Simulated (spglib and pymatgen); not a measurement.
Space group Pm-3m (No. 221); a = b = c = 5.241 Å, α = β = γ = 90.00°

| atom | site | symmetry | x | y | z |
|---|---|---|---|---|---|
| La | 3c | 4/mm.m | 0.0000 | 0.5000 | 0.5000 |
| Tl | 1a | m-3m | 0.0000 | 0.0000 | 0.0000 |
| C | 1b | m-3m | 0.5000 | 0.5000 | 0.5000 |

What layers does a cut along (110) meet, and what is the surface unit cell?

Surface mesh 5.241 Å × 7.412 Å, angle 90.0°, area 38.84 Å². The stacking repeats (up to a lateral shift) every 3.706 Å. Layers (atoms within 0.1 Å grouped), per mesh:

```tsv
layer	height (Å)	atoms	gap to next (Å)
1	0.00	La2	1.85
2	1.85	C La Tl	1.85
```

The structure is the DFT-relaxed one (GGA, GGA+U or r2SCAN) of Materials Project entry mp-7159. By spglib and pymatgen, symprec 0.01 Å.
